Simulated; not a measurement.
# Pb2C (model cell, started as antifluorite): phonons and vibrational spectra, part 2 of 2

How does Pb2C (model cell, started as antifluorite) vibrate, and is this structure a minimum?

DFT PBEsol, scalar-relativistic, plane waves, PAW.

So far. Step 4 (Relaxing to small forces for the phonons): The forces vanish by symmetry and the pressure is 0.000 GPa, within the tolerances set. The cell now holds 22.77 Å³/atom. Step 5 (Linear response at the zone centre): Before it was imposed, the acoustic sum rule was missed by 6.0e-6 eV/Å². Small misses are needed for a sound result but don't prove that mesh and cutoff are converged. The lowest optical mode is real, 100 cm⁻¹. The relaxed cell has a = 6.489 Å (conventional setting).

The structure was built from a prototype and need not be the compound's stable phase.

**6. Response at finite wavevector**

Stability and thermal properties need the whole zone. Linear response on a 4×4×4 q mesh gives force constants as far as a supercell of that size would.

Contents of input.yaml:

```yaml
crystal:
  lattice:
    - [0.0, 3.2445700064, 3.2445700064]
    - [3.2445700064, 0.0, 3.2445700064]
    - [3.2445700064, 3.2445700064, 0.0]
  atoms:
    - { symbol: C, position: [0.0, 0.0, 0.0] }
    - { symbol: Pb, position: [0.25, 0.25, 0.25] }
    - { symbol: Pb, position: [0.75, 0.75, 0.75] }
kpoints:
  mp_grid: { grid: [12, 12, 12] }
hamiltonian:
  xc: pbesol
scf:
  occupations: { method: methfessel_paxton, width: 0.2 }
output:
  eigenvalues: true
phonons:
  method: dfpt
  qmesh: [4, 4, 4]
  temperatures: { t_max: 1000, t_step: 50 }
  qpath:
    path:
      - [[0.0, 0.0, 0.0], [0.5, 0.0, 0.5], [0.625, 0.25, 0.625]]
      - [[0.375, 0.375, 0.75], [0.0, 0.0, 0.0], [0.5, 0.5, 0.5], [0.5, 0.25, 0.75], [0.5, 0.0, 0.5]]
    npoints: 10
```

On the command line:

```bash
$ dft run input.yaml --threads 4 --pin off --max-ram 7168MiB --backend cpu --events-out ev --progress --plain --runs-dir out
```

Numbers of over 12 decimals in the logs are rounded to 6 here.

Log:

```text
Warning: phonons: the dynamical matrix that this run interpolates holds no multipole term above the dipole-dipole one, and a site of this crystal is no centre of inversion, so its interpolated transverse optical and acoustic branches and sound speeds can stay off near Gamma, and the density of states and the thermodynamics with them. What a run solves at a wave vector of phonons.qpoints, Gamma apart, where the deck admits one, is free of this, and under fd what a larger phonons.supercell samples
[...]
Crystal: 3 atoms, lattice volume = 68.313 Å³
Basis set: ecut = 420 eV, 1363 PW (Γ), exchange–correlation on 64×64×64 points (8 copies of the dense FFT grid, shifted against one another)
Bands: 20, of which v1, the nominal top of the filled ones, is band 16 counted from 1 (15 counted from 0)
Symmetry: 48 space group operations
k-points: 72 of 1728
[...]
SCF iter   1: F=—  HF=-23752.420857 eV  |F-HF|=—  |Δ(HF+E_count)|=         —  Δρ=7.97e-3  dr2=8.11e-2  ethr=1.77e-3  ⟨swp⟩=5.7  Hψ=6786  notcnv=0
[...]
SCF iter  10: F=-23752.405051 eV  HF=-23752.405051 eV  |F-HF|=7.28e-12  |Δ(HF+E_count)|=  3.64e-12  S|Δr|=    0.00e0  Δρ=2.27e-8  dr2=2.98e-13  ethr=1.00e-12  ⟨swp⟩=6.0  Hψ=6962  notcnv=0
SCF 1 converged in 10 iterations: F = -23752.405051 eV  dr2 = 2.98e-13
[...]
SCF iter   4: F=-23752.405051 eV  HF=-23752.405051 eV  |F-HF|=3.64e-12  |Δ(HF+E_count)|=  3.64e-12  S|Δr|=    0.00e0  Δρ=7.68e-8  dr2=2.19e-12  ethr=1.00e-12  ⟨swp⟩=2.0  Hψ=2884  notcnv=0
SCF 2 converged in 4 iterations: F = -23752.405051 eV  dr2 = 2.19e-12
phonons: the bands overlap, so this run is a metal and interpolates without the dipole-dipole term. If the crystal is really an insulator or semiconductor, its LO-TO splitting is missing
NSCF: frozen V_eff on 72 k-points
WARN: eigensolver did not converge in 23 slots of this pass, the one above among them; of largest residual over every band (k=35): 1 band(s) unlocked (lowest unlocked band 19, counted from 0; max residual 1.63e-1 eV among the unlocked bands, 1.63e-1 eV over every band); of lowest unlocked band (k=1): band 19
[...]
DFPT response loops at q = (0, 0, 0) (fractional): preconditioner auto → Kerker (q_TF=auto, 2.404 Å⁻¹) (partly filled bands, converged f_vac=0.005); β = 1.00, the filter's whole step (`scf.mixing.beta` (0.50) is not read by the response loops under this deck's `scf.mixing.preconditioner`; to damp them name `kerker` or `kerker_dos`, under which they read `scf.mixing.beta`, and type it under 1.00, their step now; both keys bind the ground state too); Broyden in place of MSR1
[...]
SCF converged after 10 iterations
[...]
Free energy (F): -23752.405051 eV
[...]
Internal energy: -23752.407119 eV  (E = F + TS)
E sigma→0 (E₀):  -23752.405568 eV
Entropy (-TS):   0.002067 eV (0.689 meV/atom)
Fermi energy:    10.496932 eV
[...]
--- Band table (eV; the first three rows and the last of 72) ---
  k-point 0: bands = [... 12 lower, 6.0383, 9.3270, 9.3270, 9.3270, 10.2192, 10.2192, 10.2192, 15.4536]
  k-point 1: bands = [... 12 lower, 5.7539, 9.0668, 9.1577, 9.1577, 10.4358, 10.4358, 10.9415, 15.0939]
  k-point 2: bands = [... 12 lower, 5.0904, 8.8742, 8.8742, 9.1469, 10.8315, 10.8315, 11.9615, 14.7193]
  k-point 71: bands = [... 12 lower, 1.8387, 5.8992, 9.8691, 9.8691, 10.3347, 11.9346, 14.5852, 14.5852]
--- Phonons (Γ-DFPT): 2 representative perturbations + reference (Σ response iterations 6) ---
  ASR residual: 4.332e-6 → 0.000e0 eV/Å²; symmetrization residual: 4.893e-7 eV/Å²
  ASR residual per site (eV/Å²): 3.38e-6 4.33e-6 4.33e-6
  Γ frequencies (cm⁻¹): 0.00 0.00 0.00 100.35 100.35 100.35 120.98 120.98 120.98
--- Phonons (arbitrary-q DFPT): 8 irreducible q on the 4×4×4 mesh ---
  q = [0.0000, 0.0000, 0.0000] (star 1, of the zone-centre solve; hermiticity 2.45e-7, symmetrization 5.81e-12): -0.00 0.00 0.00 100.35 100.35 100.35 120.98 120.98 120.98
  q = [0.0000, 0.0000, 0.2500] (star 8, 2 solved perturbations on 936 of 1728 k-point pairs; hermiticity 3.93e-7, symmetrization 3.04e-12): 33.61 33.61 49.63 91.10 91.10 92.08 134.63 134.63 224.77
[...]
q = [0.0000, 0.2500, 0.2500] (star 6, 4 solved perturbations in 1608 linear systems a pass and spin channel, the states on 510 of 1728 k-point pairs; hermiticity 1.39e-7, symmetrization 1.08e-12): -20.85 -20.85 67.54 79.20 99.49 99.49 129.20 129.20 225.07
[...]
sum rule: each row above includes the acoustic sum rule's correction from the zone centre's row sums; it moved no ω² by more than (0.28 cm⁻¹)²
  mesh force constants: q→R imaginary residual 8.36e-18; ASR residual 4.332e-6 → 0.000e0 eV/Å²; symmetrization residual 3.553e-15 eV/Å²
  interpolated dispersion: 62 rows × 9 modes
  density of states and harmonic sums: on the 20×20×20 q-mesh, interpolated from the force constants of a 4×4×4 supercell (no non-analytic term)
  largest difference from the sums on the solved wave vectors: F 1.94e-2 eV, S 2.24e-5 and C_V 2.00e-6 eV/K
  zero-point energy: 0.049953 eV/cell   skipped modes (ω ≤ 0): 215, of them read as no rigid motion or as one in doubt: 212 (7.729e-1 modes/cell left out, lowest -82.11 cm⁻¹)   left out of the sums: 8.59e-2 of the cell's modes: C_V's classical limit lies that fraction below 3 k_B per atom; for a crystal, a wire or a layer, F and S can be off by more, and a phonons.interpolated_qmesh denser along its periods is the remedy for the sampling
```

Wall time 9.4 min (4 threads of Arm Neoverse V2, shared host); peak memory 4.6 GiB.

This step gave:

| Quantity | Value |
| --- | --- |
| sum-rule residual before enforcement | 4.33e-6 eV/Å² |
| lowest frequency on the path | -82.11 cm⁻¹ |
| highest frequency on the path or at a solved wavevector | 233.5 cm⁻¹ |
| lowest mode on the q mesh (acoustic modes at Γ apart) | -82.11 cm⁻¹ |

Frequencies (cm⁻¹) solved at each irreducible wavevector; negative means imaginary. Frequencies by wavevector, by row:

```tsv
q in reciprocal lattice units	star	mode 1	mode 2	mode 3	mode 4	mode 5	mode 6	mode 7	mode 8	mode 9
0 0 0	1	0	0	0	100.3	100.3	100.3	121	121	121
0 0 0.25	8	33.6	33.6	49.6	91.1	91.1	92.1	134.6	134.6	224.8
0 0 -0.5	4	64.4	64.4	70.7	70.7	70.9	84.2	128.7	128.7	169.9
0 0.25 0.25	6	-20.9	-20.9	67.5	79.2	99.5	99.5	129.2	129.2	225.1
0 0.25 -0.5	24	29.6	30.7	35.1	87.3	90.9	97.5	103	121.3	204.4
0 0.25 -0.25	12	-18.1	63.4	67.5	68	78.3	102.8	138.9	170.3	178.9
0 -0.5 -0.5	3	-24.4	5.7	5.7	59.3	59.3	100	100	110.4	230.8
0.25 -0.5 -0.25	6	-82.1	-23.3	-8.8	69.1	69.1	107.8	112.2	177.3	177.3
```

Interpolated from a 4×4×4 q mesh. Phonon branches along the path, in cm⁻¹:

```tsv
point	branch 1	branch 2	branch 3	branch 4	branch 5	branch 6	branch 7	branch 8	branch 9
Γ	0	0	0	100	100	100	121	121	121
halfway	-21	-21	68	79	100	100	129	129	225
X	-24	6	6	59	59	100	100	110	231
halfway	-24	18	20	62	63	98	99	114	225
U	-23	36	37	76	76	96	99	120	208
jump to K	-23	36	37	76	76	96	99	120	208
halfway	-14	49	65	80	81	101	139	160	213
Γ	0	0	0	100	100	100	121	121	121
halfway	34	34	50	91	91	92	135	135	225
L	64	64	71	71	71	84	129	129	170
halfway	32	34	58	72	82	99	108	162	167
W	-82	-23	-9	69	69	108	112	177	177
halfway	-45	-24	1	37	92	103	110	113	218
X	-24	6	6	59	59	100	100	110	231
```

The phonon branches as a text plot (rows in cm⁻¹):

```
    227 |      *********                    **                ***
    214 |    **         ***     **         *  *              *
    201 |                  *   *  **           *            *
    187 |   *               *             *                *
    174 |                    **     *           ***    ****
    161 |  *                   **        *         *****   *
    148 |                   *    ***                *
    135 | ******             *****  **  *  *********        *
    122 |**             *****     *********       ***        *
    109 |       * ******   * ***                     ************
     95 |********************   **************      ****      ***
     82 |   ****  **      ***** **           **********     **
     69 |    ***    *  ***  *****              *************   *
     56 |   *   *    ***    *  * *          ***** **  *     *   *
     43 |        *        **    ****       * **     ** *     * *
     30 |  *            ***       ***     ***         **      *
     17 | *       **   *            **  ***            **      *
      3 |*           **               ***               *     ***
    -10 | ***       *           ******                   *****
    -23 |    *******************                         ********
    -36 |                                               *
    -49 |
    -62 |                                                    *
    -76 |                                                ****
         Γ           X  U|K            Γ         L        W     X
```

Tetrahedra on a 20×20×20 mesh, mean over bins of 5 cm-1. Interpolated from a 4×4×4 q mesh. Phonon density of states against wavenumber; read off at these points:

wavenumber (cm⁻¹), phonon density of states (1/cm⁻¹/cell) and a bar:
```
      -82      0.000 
      -68      0.002 
      -52      0.002 
      -38      0.002 #
      -22      0.022 #####
      -18      0.038 ########
       -8      0.020 ####
        8      0.021 #####
       22      0.032 #######
       38      0.038 ########
       52      0.044 #########
       68      0.051 ###########
       82      0.078 #################
       88      0.087 ###################
       98      0.138 ##############################
      112      0.046 ##########
      128      0.034 #######
      132      0.046 ##########
      142      0.031 #######
      158      0.016 ####
      172      0.011 ##
      188      0.014 ###
      202      0.015 ###
      218      0.025 #####
      232      0.003 #
```

Phonopy on the run's constants, 15x15x15 mesh, Gaussian sigma 2.4 cm-1. Interpolated from a 4×4×4 q mesh. The partial phonon density of states by wavenumber; read off at these points; values in 1/cm⁻¹/cell:

```tsv
wavenumber (cm⁻¹)	C	Pb
-80.0	7.9e-4	6.6e-5
-70.0	5.2e-4	4.2e-5
-60.0	0.00212	2.0e-4
-50.0	0.00226	2.8e-4
-40.0	0.00179	3.1e-4
-30.0	1.9e-6	3.2e-4
-20.0	0.00130	0.0338
-15.6	0.00358	0.0416
-10.0	0.00188	0.0266
0.0	3.4e-4	0.00377
10.0	0.00222	0.0277
20.0	8.2e-4	0.0272
30.0	0.00262	0.0268
40.0	0.00236	0.0285
50.0	0.00372	0.0322
60.0	0.00518	0.0381
70.0	0.00658	0.0424
78.1	0.0097	0.0587
80.0	0.00964	0.0627
90.0	0.00734	0.0690
100.0	0.00720	0.121
110.0	0.0134	0.0374
120.0	0.0177	0.00568
130.0	0.0346	0.00307
133.4	0.0483	0.00322
140.0	0.0302	0.00180
150.0	0.0215	7.1e-4
160.0	0.0142	3.5e-4
167.4	0.0182	2.2e-4
170.0	0.0161	2.1e-4
180.0	0.0141	1.8e-4
190.0	0.0136	1.8e-4
195.1	0.0165	2.1e-4
200.0	0.0124	1.4e-4
210.0	0.0167	2.2e-4
214.2	0.0226	2.6e-4
220.0	0.0209	2.7e-4
230.0	0.00788	5.1e-5
240.0	1.7e-5	0
250.0	0	0
```

Symmetry leaves 8 wavevectors to solve. The lowest mode among them, the acoustic zeros apart, lies at q = (0.25, -0.5, -0.25) and is imaginary, 82.1i cm⁻¹, so the energy falls along it.

**7. Isotope substitution, element C, natural mass 12.011 amu**

An isotope changes the mass and not the force constants, so no new electronic calculation is needed; the shifts show which modes move this element.

The same force constants with the mass of C changed from 12.011 to 13.003 u (phonopy, no LO-TO term). Both lists are sorted by frequency; levels can cross, so a row need not hold one and the same mode. Modes under 3 cm⁻¹ are left out. Isotope shifts, by row:

```tsv
q	rank	natural mass (cm⁻¹)	changed mass (cm⁻¹)
0 0 0	4	100.3	100.3
0 0 0	5	100.3	100.3
0 0 0	6	100.3	100.3
0 0 0	7	121	116.4
0 0 0	8	121	116.4
0 0 0	9	121	116.4
0 0 0.25	1	33.61	33.54
0 0 0.25	2	33.61	33.54
0 0 0.25	3	49.63	49.6
0 0 0.25	4	91.1	91.1
0 0 0.25	5	91.1	91.1
0 0 0.25	6	92.08	92.07
0 0 0.25	7	134.6	129.6
0 0 0.25	8	134.6	129.6
0 0 0.25	9	224.8	216.2
0 0 -0.5	1	64.41	64.23
0 0 -0.5	2	64.41	64.23
0 0 -0.5	3	70.73	70.73
0 0 -0.5	4	70.73	70.73
0 0 -0.5	5	70.9	70.88
0 0 -0.5	6	84.19	84.19
0 0 -0.5	7	128.7	124
0 0 -0.5	8	128.7	124
0 0 -0.5	9	169.9	163.4
0 0.25 0.25	1	-20.85	-20.81
0 0.25 0.25	2	-20.85	-20.81
0 0.25 0.25	3	67.54	67.54
0 0.25 0.25	4	79.2	79.16
0 0.25 0.25	5	99.49	99.41
0 0.25 0.25	6	99.49	99.41
0 0.25 0.25	7	129.2	124.5
0 0.25 0.25	8	129.2	124.5
0 0.25 0.25	9	225.1	216.4
```

A mode of this element alone would shift by -3.89 %. The highest zone-centre frequency without the field goes from 121.0 to 116.4 cm⁻¹ (-3.8 %). The product of the frequency ratios over all optical modes at Γ is 0.891; the product rule, (m/m′)^(3k/2) (M′/M)^(3/2) with k = 1 such atoms and M the mass of the cell, gives 0.891.

**8. Isotope substitution, element Pb, natural mass 207.2 amu**

The same for Pb, from 207.20 to 203.97 u.

A mode of this element alone would shift by +0.79 %. The highest zone-centre frequency without the field goes from 121.0 to 121.0 cm⁻¹ (+0.0 %). The product of the frequency ratios over all optical modes at Γ is 1.025; the product rule, (m/m′)^(3k/2) (M′/M)^(3/2) with k = 2 such atoms and M the mass of the cell, gives 1.025.

**9. Outcome**

| Item | Value |
| --- | --- |
| space group after relaxation (within 0.01 Å) | Fm-3m |
| volume per atom | 22.8 Å³ |
| electronic character | no gap on this mesh |
| highest optical mode at the zone centre (no LO-TO term) | 121 cm⁻¹ |
| lowest optical zone-centre mode | 100 cm⁻¹ |
| lowest mode on the q mesh (acoustic modes at Γ apart) | -82.1 cm⁻¹ |
| highest frequency on the path or at a solved wavevector | 234 cm⁻¹ |
| imaginary modes on the 4×4×4 q mesh | yes |

Modes are clearly imaginary (beyond 10i cm⁻¹) at 4 of the 8 irreducible wavevectors, most at q = (0.25, -0.5, -0.25) (82.1i cm⁻¹), so this structure is not a minimum of the energy. The optical modes at Γ span 100 to 121 cm⁻¹. The highest mode in this list at Γ, 121.0 cm⁻¹, is mostly motion of C (97 % of the kinetic energy). With no gap, or one that is small against the smearing, the frequencies hang on the k mesh and the smearing, most of all near Kohn anomalies. Spin-orbit coupling is left out, which can matter for the heavy elements here. A phonon run warned that its eigensolver left some bands unconverged in a pass. The starting cell was built on a prototype and not taken from a measurement, so the phase need not exist. These are harmonic frequencies at zero temperature: anharmonic shifts, linewidths and thermal expansion are left out.

[Logs are printed without paths, hosts, clocks, repeated set-up lines and the standing remarks that a program may print on its own settings, such as how far it seeks lower states.]

[Hosts, paths, dates, database ids (printed as entryN), source tags and the programs' standing remarks are cut or masked in the printed files.]
